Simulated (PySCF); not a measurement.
Gas-phase reaction: 3 GaH + 5 CH3CHF2 ⇌ 3 GaH(CH3)2 + 2 C2HF5

Computed with PySCF and rigid-rotor harmonic-oscillator thermochemistry at 1 bar. † marks an energy on the PBE0/def2-TZVP geometry and frequencies; other levels use their own. MP2 freezes the core. 6-31G* has spherical d functions here. All species are closed-shell singlets. B3LYP is the form with VWN-RPA correlation. Ga: all electrons, no relativistic terms. Methyl groups turn as free rotors in GaH(CH3)2. GaH, GaH(CH3)2: computed as isolated molecules; such fragments, hydroxides, amides, oligomers or adducts are transient or little studied in the gas. MP2 isn't extrapolated to the basis-set limit; its ΔH°(298 K) is -314.7 kJ in def2-SVP and -348.4 kJ in def2-TZVPP. The harmonic model lacks anharmonicity and excited electronic states, which grow with temperature; levels with a mode under 35 cm⁻¹ are left out. Internal rotation in CH3CHF2, C2HF5 is treated as a harmonic vibration of one conformer, which makes the entropy rough.

| level | ΔE electronic, kJ | ΔH°(298 K), kJ | ΔS°(298 K), J/K | ΔG°(1600 K), kJ |
|---|---|---|---|---|
| B3LYP/6-31G* | -142 | -164 | -374 | 391 |
| BLYP/def2-TZVP† | -100 | -122 | -380 | 442 |
| HF/def2-TZVP† | -117 | -139 | -380 | 425 |
| MP2/def2-SVP† | -293 | -315 | -380 | 250 |
| MP2/def2-TZVPP† | -326 | -348 | -380 | 216 |
| PBE/def2-SVP | -235 | -256 | -371 | 294 |
| PBE/def2-TZVP† | -209 | -231 | -380 | 334 |
| PBE0/def2-QZVP† | -231 | -253 | -380 | 311 |
| PBE0/def2-SVP† | -252 | -274 | -380 | 290 |
| r2SCAN/def2-TZVP† | -286 | -308 | -380 | 257 |
| ωB97X-V/def2-TZVP† | -255 | -277 | -380 | 288 |
ΔH° is lowest at MP2/def2-TZVPP† and highest at BLYP/def2-TZVP†. No reference value is set beside these.
